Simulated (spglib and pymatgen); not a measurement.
Simulated powder pattern, Co Kα, λ = 1.79026 Å (kinematic, ideal powder, no thermal factors, no anomalous dispersion; the 14 strongest lines at most, above 1 %, up to 2θ = 90°):

```json
[
 {"2θ (°)": "15.25", "I/Imax (%)": "100"},
 {"2θ (°)": "30.77", "I/Imax (%)": "10"},
 {"2θ (°)": "34.93", "I/Imax (%)": "18"},
 {"2θ (°)": "37.34", "I/Imax (%)": "14"},
 {"2θ (°)": "37.73", "I/Imax (%)": "31"},
 {"2θ (°)": "38.88", "I/Imax (%)": "9.8"},
 {"2θ (°)": "46.25", "I/Imax (%)": "34"},
 {"2θ (°)": "48.19", "I/Imax (%)": "17"},
 {"2θ (°)": "49.14", "I/Imax (%)": "11"},
 {"2θ (°)": "50.07", "I/Imax (%)": "10"},
 {"2θ (°)": "52.05", "I/Imax (%)": "58"},
 {"2θ (°)": "56.44", "I/Imax (%)": "10"},
 {"2θ (°)": "58.83", "I/Imax (%)": "24"},
 {"2θ (°)": "68.37", "I/Imax (%)": "14"}
]
```

### Question
To which candidate does the pattern belong?
A) Mo2N, R-3m, hexagonal axes (No. 166), a = b = 2.8816 Å, c = 15.0063 Å, α = β = 90.00°, γ = 120.00°
B) Mo3Se4, R-3, hexagonal axes (No. 148), a = b = 9.6864 Å, c = 11.3579 Å, α = β = 90.00°, γ = 120.00°
C) Sb2Se3, Pnma (No. 62), a = 12.3621 Å, b = 4.0016 Å, c = 11.7136 Å, α = β = γ = 90.00°
D) MoS2, P-6m2 (No. 187), a = b = 3.1841 Å, c = 17.3346 Å, α = β = 90.00°, γ = 120.00°

### Answer
B, Mo3Se4, R-3, hexagonal axes (No. 148), a = b = 9.6864 Å, c = 11.3579 Å, α = β = 90.00°, γ = 120.00°

Other candidates: Sb2Se3, DFT-relaxed, Materials Project mp-2160; Mo2N, DFT-relaxed, Materials Project mp-1221525; MoS2, DFT-relaxed, Materials Project mp-1023924.

The structure is the DFT-relaxed one (GGA, GGA+U or r2SCAN) of Materials Project entry mp-21021. Analysis: spglib and pymatgen, 0.01 Å.
